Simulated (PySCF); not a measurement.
Gas-phase reaction: 2 SnF₃ + 4 H + Br₂ → 2 SnH₂F₂ + 2 BrF

Energies from PySCF, thermal terms from the rigid-rotor harmonic-oscillator model, ideal gas at 1 bar. † marks an energy on the PBE0/def2-TZVP geometry and frequencies; other levels use their own. MP2 and CCSD(T) freeze the core. Open shells (unrestricted): SnF₃ (multiplicity 2), H (multiplicity 2); the rest are closed-shell singlets. B3LYP is the form with VWN-RPA correlation. Sn: scalar-relativistic def2 core potential, no spin-orbit coupling. Br: all electrons, no relativistic terms. SnF₃, SnH₂F₂: computed as isolated molecules; such fragments, hydroxides, amides, oligomers or adducts are transient or little studied in the gas. MP2 isn't extrapolated to the basis-set limit. CCSD(T) isn't extrapolated to the basis-set limit.

```tsv
level	ΔH°(298 K), kJ
B3LYP/def2-TZVP†	-570
BLYP/def2-TZVP†	-544
CCSD(T)/def2-TZVPP†	…
M06-2X/def2-TZVP†	-514
MP2/def2-SVP†	-468
MP2/def2-TZVPP†	…
PBE/def2-SVP	…
PBE/def2-TZVP†	-522
LDA/def2-TZVP†	-646
ωB97X-V/def2-TZVP†	…
```

Task: Fill in the missing entries.

Result: 
- CCSD(T)/def2-TZVPP†, ΔH°(298 K), kJ: -593
- MP2/def2-TZVPP†, ΔH°(298 K), kJ: -521
- PBE/def2-SVP, ΔH°(298 K), kJ: -521
- ωB97X-V/def2-TZVP†, ΔH°(298 K), kJ: -586
